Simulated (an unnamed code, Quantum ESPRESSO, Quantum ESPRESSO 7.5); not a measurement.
# Band offsets of the CuCl/ZnS(110) superlattice, 5 + 5 layers, a = 5.326 Å

Wanted: the band alignment of the CuCl/ZnS(110) superlattice, 5 + 5 layers, a = 5.326 Å.

Program: Quantum ESPRESSO 7.5. Level of theory: plane-wave DFT, LDA, GBRV ultrasoft pseudopotentials (cross-check by the unnamed code with PAW datasets). Results are calculated unless marked as measured.

## Step 1: The starting structure

The cell holds 20 atoms: 5 Cu, 5 Cl, 5 Zn and 5 S. Cell: a = 5.326 Å, b = 3.766 Å, c = 18.830 Å, α = 90.0°, β = 90.0°, γ = 90.0°. Regions: CuCl, 10 atoms (5 Cu and 5 Cl); ZnS, 10 atoms (5 Zn and 5 S). The structure's axis is c.

## Step 2: The superlattice in the unnamed code, atoms held

The atoms stay on the ideal cubic sites, so that each half of the superlattice is the very crystal whose bulk edges are computed below.

Contents of input.yaml:

```yaml
crystal:
  lattice:
    - [5.326, 0.0, 0.0]
    - [0.0, 3.7660507166, 0.0]
    - [0.0, 0.0, 18.830253583]
  atoms:
    - { symbol: Cu, position: [0.0, 0.0, 0.0] }
    - { symbol: Cl, position: [0.25, 0.5, 0.0] }
    - { symbol: Cu, position: [0.5, 0.5, 0.1] }
    - { symbol: Cl, position: [0.75, 0.0, 0.1] }
    - { symbol: Cu, position: [0.0, 0.0, 0.2] }
    - { symbol: Cl, position: [0.25, 0.5, 0.2] }
    - { symbol: Cu, position: [0.5, 0.5, 0.3] }
    - { symbol: Cl, position: [0.75, 0.0, 0.3] }
    - { symbol: Cu, position: [0.0, 0.0, 0.4] }
    - { symbol: Cl, position: [0.25, 0.5, 0.4] }
    - { symbol: Zn, position: [0.5, 0.5, 0.5] }
    - { symbol: S, position: [0.75, 0.0, 0.5] }
    - { symbol: Zn, position: [0.0, 0.0, 0.6] }
    - { symbol: S, position: [0.25, 0.5, 0.6] }
    - { symbol: Zn, position: [0.5, 0.5, 0.7] }
    - { symbol: S, position: [0.75, 0.0, 0.7] }
    - { symbol: Zn, position: [0.0, 0.0, 0.8] }
    - { symbol: S, position: [0.25, 0.5, 0.8] }
    - { symbol: Zn, position: [0.5, 0.5, 0.9] }
    - { symbol: S, position: [0.75, 0.0, 0.9] }
kpoints:
  mp_grid: { grid: [6, 8, 1] }
hamiltonian:
  xc: lda
scf:
  occupations: { method: fermi_dirac, width: 0.02 }
  convergence: { dr2_threshold: 1.0e-08 }
output:
  eigenvalues: true
  write_potential: true
  write_density: true
  volumetric_format: npy
checkpoint:
  write: relax.run
  compress: false
  write_wavefunctions: false
```

Started as:

```console
$ dft run input.yaml --threads 4 --pin off --max-ram 8192MiB --backend cpu --events-out ev --progress --plain --runs-dir out
```

Numbers of over 12 decimals in the logs are rounded to 6 here.

Log:

```text
Engine: dft, x86_64-unknown-linux-gnu
Pseudopotentials: kind: paw
Pseudopotential: Cu, paw, valence charge 19, recommended cutoff 420 eV (normal), Cu.paw
Pseudopotential: Cl, paw, valence charge 7, recommended cutoff 420 eV (normal), Cl.paw
Pseudopotential: Zn, paw, valence charge 12, recommended cutoff 420 eV (normal), Zn.paw
Pseudopotential: S, paw, valence charge 6, recommended cutoff 420 eV (normal), S.paw
Functional definition: SPW92
  exchange = slater_x
  correlation = pw_c
Crystal: 20 atoms, lattice volume = 377.697 Å³
Basis set: ecut = 420 eV, 7347 PW (Γ)
Bands: 132, of which v1, the nominal top of the filled ones, is band 110 counted from 1 (109 counted from 0)
Symmetry: 4 space group operations
Space group: Pmm2 (ITA 25), of the structure as read, at distance tolerance 7.2e-5 Å
k-points: 20 of 48 (time reversal used)
Non-local potential: Cu, projectors of the file, l = 0: 3, l = 1: 2, l = 2: 3, l = 3: 1
Non-local potential: Cl, projectors of the file, l = 0: 2, l = 1: 2, l = 2: 2
Non-local potential: Zn, projectors of the file, l = 0: 2, l = 1: 2, l = 2: 3, l = 3: 1
Non-local potential: S, projectors of the file, l = 0: 2, l = 1: 2, l = 2: 2
PAW form: soft (Blöchl's): semilocal exchange-correlation on the pseudo side does not see the compensation charge
PAW frozen core: Cu, regenerated for the run's functional, and the local potential with it (the file was generated under x = pbe(κ = 0.804, μ = 0.219515), c = pbe(β = 0.066725))
PAW frozen core: Cl, regenerated for the run's functional, and the local potential with it (the file was generated under x = pbe(κ = 0.804, μ = 0.219515), c = pbe(β = 0.066725))
PAW frozen core: Zn, regenerated for the run's functional, and the local potential with it (the file was generated under x = pbe(κ = 0.804, μ = 0.219515), c = pbe(β = 0.066725))
PAW frozen core: S, regenerated for the run's functional, and the local potential with it (the file was generated under x = pbe(κ = 0.804, μ = 0.219515), c = pbe(β = 0.066725))
PAW one-centre angular grid: Cu, 590 points (default); XC on 64 Gauss nodes
PAW one-centre angular grid: Cl, 110 points (default); XC on 64 Gauss nodes
PAW one-centre angular grid: Zn, 590 points (default); XC on 64 Gauss nodes
PAW one-centre angular grid: S, 110 points (default); XC on 64 Gauss nodes
Initial density: superposition of atomic densities (neutral atoms: chi_scale 0, normalization atom), corrected by the library's trained network
Initial wavefunctions: pseudopotential atomic-orbital guess
Functional: x = slater, c = lda
SCF iter   1: F=—  HF=-58589.854112 eV  |F-HF|=—  |Δ(HF+E_count)|=         —  Δρ=1.31e-2  dr2=4.23e-1  ethr=1.77e-3  ⟨swp⟩=6.0  Hψ=9985  notcnv=0  defer=70
preconditioner: auto → Resta (q_TF=auto, 2.493 Å⁻¹)  ε∞=7.6  [insulator: Δε(μ)=0.771 eV  Ē_g=9.995 eV  σ=0.020 eV  W_gap=1.00  n_scr=108 (ndim 8)  ℏωp=25.6 eV  f_vac=0.068  D(μ)=0.00/eV (n_scr^D=0)  ε∞_Penn≈7.6]
SCF iter   2: F=—  HF=-58589.803151 eV  |F-HF|=—  |Δ(HF+E_count)|=   5.10e-2  Δρ=7.54e-3  dr2=1.79e-1  ethr=1.92e-4  ⟨swp⟩=2.0  Hψ=5364  notcnv=0  defer=304
SCF iter   3: F=—  HF=-58589.754562 eV  |F-HF|=—  |Δ(HF+E_count)|=   4.86e-2  Δρ=3.94e-3  dr2=4.82e-2  ethr=8.13e-5  ⟨swp⟩=2.4  Hψ=4582  notcnv=0  defer=304
SCF iter   4: F=—  HF=-58589.742849 eV  |F-HF|=—  |Δ(HF+E_count)|=   1.17e-2  Δρ=1.24e-3  dr2=5.42e-3  ethr=2.19e-5  ⟨swp⟩=2.0  Hψ=3610  notcnv=0  defer=301
SCF iter   5: F=—  HF=-58589.741656 eV  |F-HF|=—  |Δ(HF+E_count)|=   1.19e-3  Δρ=5.92e-4  dr2=1.22e-3  ethr=2.47e-6  ⟨swp⟩=2.0  Hψ=4011  notcnv=0  defer=301
SCF iter   6: F=—  HF=-58589.741529 eV  |F-HF|=—  |Δ(HF+E_count)|=   1.27e-4  Δρ=2.95e-4  dr2=2.75e-4  ethr=5.55e-7  ⟨swp⟩=2.0  Hψ=4319  notcnv=0  defer=301
SCF iter   7: F=—  HF=-58589.741499 eV  |F-HF|=—  |Δ(HF+E_count)|=   2.98e-5  Δρ=1.25e-4  dr2=6.28e-5  ethr=1.25e-7  ⟨swp⟩=2.0  Hψ=3939  notcnv=0  defer=301
SCF iter   8: F=—  HF=-58589.741484 eV  |F-HF|=—  |Δ(HF+E_count)|=   1.51e-5  Δρ=4.23e-5  dr2=7.22e-6  ethr=2.86e-8  ⟨swp⟩=2.0  Hψ=4065  notcnv=0  defer=301
SCF iter   9: F=—  HF=-58589.741071 eV  |F-HF|=—  |Δ(HF+E_count)|=   4.13e-4  Δρ=3.36e-5  dr2=3.44e-6  ethr=3.28e-9  ⟨swp⟩=2.0  Hψ=4565  notcnv=0  defer=301
SCF iter  10: F=—  HF=-58589.741072 eV  |F-HF|=—  |Δ(HF+E_count)|=   3.73e-7  Δρ=3.67e-5  dr2=3.28e-6  ethr=1.57e-9  ⟨swp⟩=2.0  Hψ=4552  notcnv=0  defer=301
SCF iter  11: F=—  HF=-58589.741071 eV  |F-HF|=—  |Δ(HF+E_count)|=   7.56e-7  Δρ=1.11e-5  dr2=2.33e-7  ethr=1.49e-9  ⟨swp⟩=2.0  Hψ=4519  notcnv=0  defer=301
SCF iter  12: F=—  HF=-58589.741071 eV  |F-HF|=—  |Δ(HF+E_count)|=   2.10e-8  Δρ=1.97e-6  dr2=1.21e-8  ethr=1.06e-10  ⟨swp⟩=2.8  Hψ=4339  notcnv=0  defer=301
SCF iter  13: F=—  HF=-58589.741071 eV  |F-HF|=—  |Δ(HF+E_count)|=   1.62e-8  Δρ=2.84e-6  dr2=1.89e-8  ethr=4.55e-12  ⟨swp⟩=11.7  Hψ=11039  notcnv=0
SCF iter  14: F=-58589.741071 eV  HF=-58589.741071 eV  |F-HF|=2.43e-9  |Δ(HF+E_count)|=   1.68e-9  Δρ=9.02e-7  dr2=2.42e-9  ethr=4.55e-12  ⟨swp⟩=1.0  Hψ=7219  notcnv=0
SCF 1 converged in 14 iterations: F = -58589.741071 eV  dr2 = 2.42e-9
  greatest PAW one-centre occupation: 1.000 electrons in one spin orbital (limit 2), on the Cu atom at site 6 (counted from 0), in its partial waves of l = 1
SCF converged after 14 iterations
Free energy (F): -58589.741071 eV
Harris-Foulkes:  -58589.741071 eV  (|F-HF|=2.43e-9)
Internal energy: -58589.741071 eV  (E = F + TS)
E sigma→0 (E₀):  -58589.741071 eV
Fermi energy:    7.560436 eV
--- Per-component energies (eV) ---
  E_band       = -2555.992372
  E_kinetic    = 3510.727393
  E_local      = -44980.407997  (includes V_loc(G=0)·N_el)
  E_nonlocal   = 5430.292333
  E_hartree    = 19875.848301
  E_xc         = -2124.311879
  E_vxc        = -1878.903872  (∫ρ·V_xc dr)
  E_paw        = -22783.545258  (= ΣΔE_a)
  E_vpaw       = -4389.390001  (= ΣTr[D̂ρ^β])
  E_aug_tail   = -0.000560  (compensation charges beyond the density's cutoff)
  E_ewald      = -17530.095857
  E_core_change = 11.752453  (= ΣΔE_core)
  E_smearing   = -0.000000  (= −TS)
  E_closure    = -0.000000  (closes the sum)
  Σ components = -58589.741071   (vs F -58589.741071, Δ=0.00e0)
--- Band table (eV; the first three rows and the last of 20) ---
  k-point 0: bands = [... 106 lower, 6.9508, 7.0620, 7.0971, 7.1047, 8.0003, 9.2670, 9.2734, 9.8946, ... 18 higher]
  k-point 1: bands = [... 106 lower, 6.7316, 6.8530, 6.9587, 7.0685, 8.5332, 9.6128, 9.7164, 10.3012, ... 18 higher]
  k-point 2: bands = [... 106 lower, 6.4385, 6.4964, 6.6687, 6.9696, 9.3976, 10.1585, 10.3416, 10.7739, ... 18 higher]
  k-point 19: bands = [... 106 lower, 6.3840, 6.4289, 6.5162, 6.5929, 9.5579, 10.0097, 10.5714, 10.8559, ... 18 higher]
```

It took 34 s on 4 threads of Intel Xeon Platinum 8223CL at 3.00GHz (Skylake/Cascade Lake), shared host; peak memory 1.7 GiB; 2.2 min of CPU time.

Numbers from this step:

```
free energy         : -58589.7411 eV
Fermi energy        : 7.560 eV
gap by band count   : 0.8957 eV
symmetry operations : 4
```

(Continued in part 2 of 8.)

[Logs are printed without paths, hosts, clocks, repeated set-up lines and the standing remarks that a program may print on its own settings, such as how far it seeks lower states.]

[Hosts, paths, dates, database ids (printed as entryN), source tags and the programs' standing remarks are cut or masked in the printed files.]

[Maps of the electrostatic potential energy from the unnamed code leave out the sawtooth potential of an applied field or a dipole correction, so their vacuum need not be flat; planar profiles and work functions include it.]
